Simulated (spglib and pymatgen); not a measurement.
La10Ga5Cl4 in I4/mcm

Space group I4/mcm (No. 140); a = b = 8.089 Å, c = 32.228 Å, α = β = γ = 90.00°

| atom | site | symmetry | x | y | z |
|---|---|---|---|---|---|
| La | 16l | ..m | 0.1745 | 0.3255 | 0.0689 |
| La | 16l | ..m | 0.1672 | 0.3328 | 0.2026 |
| La | 8f | 4.. | 0.0000 | 0.0000 | 0.1511 |
| Ga | 16l | ..m | 0.3796 | 0.1204 | 0.1321 |
| Ga | 4a | 422 | 0.0000 | 0.0000 | 0.2500 |
| Cl | 8f | 4.. | 0.0000 | 0.0000 | 0.0546 |
| Cl | 8h | m.2m | 0.3603 | 0.1397 | 0.0000 |

**Question.** Decompose the zone-centre vibrations into irreducible representations and say which are IR or Raman active.

**Answer.** Point group 4/mmm, 38 atoms in the primitive cell, 114 modes. Γ = 9A1g + 7A2g + 4B1g + 7B2g + 15Eg + 5A1u + 10A2u + 7B1u + 3B2u + 16Eu. Acoustic: A2u + Eu. IR active: 9A2u + 15Eu. Raman active: 9A1g + 4B1g + 7B2g + 15Eg. Silent: 7A2g + 5A1u + 7B1u + 3B2u. (Labels as in phonopy's character tables, standard setting.)

Structure: Materials Project mp-680469, relaxed with DFT. Analysis: spglib and pymatgen, 0.01 Å.
